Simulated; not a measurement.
# Lattice dynamics of ZrGeTe3 (built on the sites of a database entry of ZrPbO3), part 2 of 2

The cell of ZrGeTe3 (built on the sites of a database entry of ZrPbO3) is at rest. What are its phonons? After the zone centre comes a 2×2×2 q mesh on a 6×6×6 k mesh.

DFT PBEsol, scalar-relativistic, plane waves, PAW.

So far. Step 2 (Linear response at the zone centre): Before it was imposed, the acoustic sum rule was missed by 1.0e-4 eV/Å². Small misses are needed for a sound result but don't prove that mesh and cutoff are converged. The lowest optical mode is imaginary, 118.0i cm⁻¹, so the energy falls along it.

The structure was built from a prototype and need not be the compound's stable phase.

### Step 3. The dispersion (continued)

The partial phonon density of states has structure finer than the step of the table below, so its rows give means over 10 cm⁻¹, whole bins alone (the curve runs from -132 to 239 cm⁻¹). Peaks (cm⁻¹: height): Ge -113.5: 0.165; Te -115.8: 0.0378, -83.2: 0.0714, -71.5: 0.101, -31.9: 0.0453, 21.8: 0.0416, 52.1: 0.0557, 217.6: 0.0986; Zr -50.5: 0.0162, -31.9: 0.0187, 63.7: 0.0173, 98.7: 0.0183, 138.3: 0.0214, 159.3: 0.0299, 217.6: 0.0598.

Phonopy on the run's constants, 11x11x11 mesh, Gaussian sigma 2.6 cm-1. Interpolated from a 2×2×2 q mesh. The partial phonon density of states by wavenumber; means over each step; values in 1/cm⁻¹/cell:

```tsv
wavenumber (cm⁻¹)	Ge	Te	Zr
-120	0.0746	0.0192	8.4e-4
-110	0.127	0.0240	0.00114
-100	0.0429	0.0259	4.1e-4
-90	0.00407	0.0649	2.7e-5
-80	0.00161	0.0651	9.2e-5
-70	0.00364	0.0815	7.2e-4
-60	0.00370	0.0403	0.00143
-50	0.00239	0.0235	0.0120
-40	0.00373	0.0249	0.00866
-30	0.00646	0.0411	0.0146
-20	0.00498	0.0287	0.00416
-10	0.00213	0.0123	8.9e-4
0	2.5e-4	0.00137	1.2e-4
10	0.00203	0.0136	0.00145
20	0.00432	0.0360	0.00339
30	0.00253	0.0248	0.00155
40	0.00373	0.0393	6.8e-4
50	0.00363	0.0501	0.00834
60	0.00253	0.0316	0.0126
70	3.8e-4	0.00664	0.00864
80	2.5e-5	0.00111	0.00157
90	9.0e-5	0.00546	0.00703
100	5.4e-4	0.0103	0.0139
110	1.6e-4	0.00614	0.00994
120	8.0e-5	0.00460	0.00557
130	2.8e-4	0.00823	0.0113
140	2.3e-4	0.00890	0.0164
150	1.2e-4	0.00515	0.00998
160	3.3e-4	0.00644	0.0252
170	8.0e-5	0.00705	0.0106
180	7.2e-5	0.0174	0.00979
190	4.3e-5	0.0207	0.0114
200	4.3e-5	0.0280	0.0163
210	4.1e-5	0.0493	0.0286
220	3.7e-5	0.0646	0.0396
230	0	0.00144	9.5e-4
```

Symmetry leaves 4 wavevectors to solve. The lowest mode among them, the acoustic zeros apart, lies at q = (0, -0.5, -0.5) and is imaginary, 122.4i cm⁻¹, so the energy falls along it.

### Step 4. Another isotope, element Ge, natural mass 72.63 amu

An isotope changes the mass and not the force constants, so no new electronic calculation is needed; the shifts show which modes move this element.

The same force constants with the mass of Ge changed from 72.630 to 75.921 u (phonopy, no LO-TO term). Both lists are sorted by frequency; levels can cross, so a row need not hold one and the same mode. Modes under 3 cm⁻¹ are left out. Isotope shifts, by row, the first 40 of 57 rows:

```tsv
q	rank	natural mass (cm⁻¹)	changed mass (cm⁻¹)
0 0 0	1	-118	-116
0 0 0	2	-118	-116
0 0 0	3	-118	-116
0 0 0	4	-79.71	-79.71
0 0 0	5	-79.71	-79.71
0 0 0	6	-79.71	-79.71
0 0 0	7	-52.22	-52.09
0 0 0	8	-52.22	-52.09
0 0 0	9	-52.22	-52.09
0 0 0	13	215.6	215.6
0 0 0	14	215.6	215.6
0 0 0	15	215.6	215.6
0 0 -0.5	1	-113.5	-111.3
0 0 -0.5	2	-113.5	-111.3
0 0 -0.5	3	-89.44	-87.48
0 0 -0.5	4	-80.9	-80.9
0 0 -0.5	5	-70.49	-70.49
0 0 -0.5	6	-70.49	-70.49
0 0 -0.5	7	-46.34	-46.34
0 0 -0.5	8	-46.34	-46.34
0 0 -0.5	9	-27.91	-27.91
0 0 -0.5	10	10.16	10.13
0 0 -0.5	11	10.16	10.13
0 0 -0.5	12	173.8	173.8
0 0 -0.5	13	184.7	184.7
0 0 -0.5	14	219.1	219.1
0 0 -0.5	15	219.1	219.1
0 -0.5 -0.5	1	-122.4	-120.4
0 -0.5 -0.5	2	-122.4	-120.4
0 -0.5 -0.5	3	-102.9	-102.9
0 -0.5 -0.5	4	-92.43	-90.4
0 -0.5 -0.5	5	-52.86	-52.86
0 -0.5 -0.5	6	-45.76	-45.76
0 -0.5 -0.5	7	-45.76	-45.76
0 -0.5 -0.5	8	-31.02	-30.86
0 -0.5 -0.5	9	-31.02	-30.86
0 -0.5 -0.5	10	55.47	55.47
0 -0.5 -0.5	11	161.1	161.1
0 -0.5 -0.5	12	164.8	164.7
0 -0.5 -0.5	13	164.8	164.7
```

A mode of this element alone would shift by -2.19 %. The highest zone-centre frequency without the field goes from 215.6 to 215.6 cm⁻¹ (+0.0 %).

### Step 5. Another isotope, element Te, natural mass 127.6 amu

The same for Te, from 127.60 to 129.91 u.

A mode of this element alone would shift by -0.89 %. The highest zone-centre frequency without the field goes from 215.6 to 214.4 cm⁻¹ (-0.5 %).

### Step 6. Isotope substitution, element Zr, natural mass 91.222 amu

The same for Zr, from 91.22 to 95.91 u.

The same force constants with the mass of Zr changed from 91.222 to 95.908 u (phonopy, no LO-TO term). Both lists are sorted by frequency; levels can cross, so a row need not hold one and the same mode. Modes under 3 cm⁻¹ are left out. Isotope shifts, by row, the first 40 of 57 rows:

```tsv
q	rank	natural mass (cm⁻¹)	changed mass (cm⁻¹)
0 0 0	1	-118	-118
0 0 0	2	-118	-118
0 0 0	3	-118	-118
0 0 0	4	-79.71	-79.71
0 0 0	5	-79.71	-79.71
0 0 0	6	-79.71	-79.71
0 0 0	7	-52.22	-51.65
0 0 0	8	-52.22	-51.65
0 0 0	9	-52.22	-51.65
0 0 0	13	215.6	213.5
0 0 0	14	215.6	213.5
0 0 0	15	215.6	213.5
0 0 -0.5	1	-113.5	-113.5
0 0 -0.5	2	-113.5	-113.5
0 0 -0.5	3	-89.44	-89.44
0 0 -0.5	4	-80.9	-80.9
0 0 -0.5	5	-70.49	-70.4
0 0 -0.5	6	-70.49	-70.4
0 0 -0.5	7	-46.34	-45.71
0 0 -0.5	8	-46.34	-45.71
0 0 -0.5	9	-27.91	-27.91
0 0 -0.5	10	10.16	10.16
0 0 -0.5	11	10.16	10.16
0 0 -0.5	12	173.8	169.4
0 0 -0.5	13	184.7	184.7
0 0 -0.5	14	219.1	216.9
0 0 -0.5	15	219.1	216.9
0 -0.5 -0.5	1	-122.4	-122.4
0 -0.5 -0.5	2	-122.4	-122.4
0 -0.5 -0.5	3	-102.9	-102.9
0 -0.5 -0.5	4	-92.43	-92.43
0 -0.5 -0.5	5	-52.86	-52.1
0 -0.5 -0.5	6	-45.76	-45.76
0 -0.5 -0.5	7	-45.76	-45.76
0 -0.5 -0.5	8	-31.02	-31.01
0 -0.5 -0.5	9	-31.02	-31.01
0 -0.5 -0.5	10	55.47	55.47
0 -0.5 -0.5	11	161.1	160.8
0 -0.5 -0.5	12	164.8	160.8
0 -0.5 -0.5	13	164.8	161.1
```

A mode of this element alone would shift by -2.47 %. The highest zone-centre frequency without the field goes from 215.6 to 213.5 cm⁻¹ (-1.0 %).

### Step 7. Outcome

| Quantity | Value |
| --- | --- |
| space group (within 0.01 Å) | Pm-3m |
| volume per atom | 33.2 Å³ |
| electronic character | no gap on this mesh |
| highest optical mode at the zone centre (no LO-TO term) | 216 cm⁻¹ |
| lowest optical zone-centre mode | -118 cm⁻¹ |
| lowest mode on the q mesh (acoustic modes at Γ apart) | -122 cm⁻¹ |
| highest frequency on the path or at a solved wavevector | 222 cm⁻¹ |
| imaginary modes on the 2×2×2 q mesh | yes |

What this shows: Modes are clearly imaginary (beyond 10i cm⁻¹) at 4 of the 4 irreducible wavevectors, most at q = (0, -0.5, -0.5) (122.4i cm⁻¹), so this structure is not a minimum of the energy. The optical modes at Γ span -118 to 216 cm⁻¹ (negative means imaginary). With no gap, or one that is small against the smearing, the frequencies hang on the k mesh and the smearing, most of all near Kohn anomalies. Spin-orbit coupling is left out, which can matter for the heavy elements here. A phonon run warned that its eigensolver left some bands unconverged in a pass. The starting cell was built on a prototype and not taken from a measurement, so the phase need not exist. These are harmonic frequencies at zero temperature: anharmonic shifts, linewidths and thermal expansion are left out.

Measured cost of this study's runs, whether or not they are used above (PBEsol, ZrGeTe3, cutoff 420 eV), all on 8 threads of Arm Neoverse V2, shared host:

| run | atoms | k-mesh | q-mesh | runs | wall time |
| --- | --- | --- | --- | --- | --- |
| SCF | 5 | 4×4×4 | – | 1 | 1.1 s |
| cell relaxation | 5 | 4×4×4 | – | 1 | 6.7 s |
| cell relaxation | 5 | 6×6×6 | – | 8 | 4.4 to 84 s each |
| DFPT phonons | 5 | 6×6×6 | – | 4 | 32 s to 2.1 min each |
| DFPT phonons | 5 | 6×6×6 | 2×2×2 | 1 | 2.6 min |
| SCF | 10 | 6×4×4 | – | 24 | 5.5 to 9.7 s each |
| cell relaxation | 10 | 6×4×4 | – | 3 | 93 s to 3.2 min each |
| SCF | 5 | 6×6×6 | – | 24 | 1.4 to 5.5 s each |

[Logs are printed without paths, hosts, clocks, repeated set-up lines and the standing remarks that a program may print on its own settings, such as how far it seeks lower states.]

[Hosts, paths, dates, database ids (printed as entryN), source tags and the programs' standing remarks are cut or masked in the printed files.]
